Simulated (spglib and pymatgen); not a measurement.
Space group Pnma (No. 62); a = 7.0520 Å, b = 4.5202 Å, c = 7.7389 Å, α = β = γ = 90.00°

```tsv
atom	site	symmetry	x	y	z
Tm	4c	.m.	0.0095	0.2500	0.7023
Sb	4c	.m.	0.1962	0.2500	0.0923
Rh	4c	.m.	0.3040	0.2500	0.4197
```

Q: List all atoms of the conventional cell.

A: 12 atoms, in fractional coordinates:

```json
[
 {"atom": "Tm", "x": "0.0095", "y": "0.2500", "z": "0.7023"},
 {"atom": "Tm", "x": "0.4905", "y": "0.7500", "z": "0.2023"},
 {"atom": "Tm", "x": "0.5095", "y": "0.2500", "z": "0.7977"},
 {"atom": "Tm", "x": "0.9905", "y": "0.7500", "z": "0.2977"},
 {"atom": "Sb", "x": "0.1962", "y": "0.2500", "z": "0.0923"},
 {"atom": "Sb", "x": "0.3038", "y": "0.7500", "z": "0.5923"},
 {"atom": "Sb", "x": "0.6962", "y": "0.2500", "z": "0.4077"},
 {"atom": "Sb", "x": "0.8038", "y": "0.7500", "z": "0.9077"},
 {"atom": "Rh", "x": "0.1960", "y": "0.7500", "z": "0.9197"},
 {"atom": "Rh", "x": "0.3040", "y": "0.2500", "z": "0.4197"},
 {"atom": "Rh", "x": "0.6960", "y": "0.7500", "z": "0.5803"},
 {"atom": "Rh", "x": "0.8040", "y": "0.2500", "z": "0.0803"}
]
```

Structure: Materials Project mp-1207702, relaxed with DFT. Analysis: spglib and pymatgen, 0.01 Å.
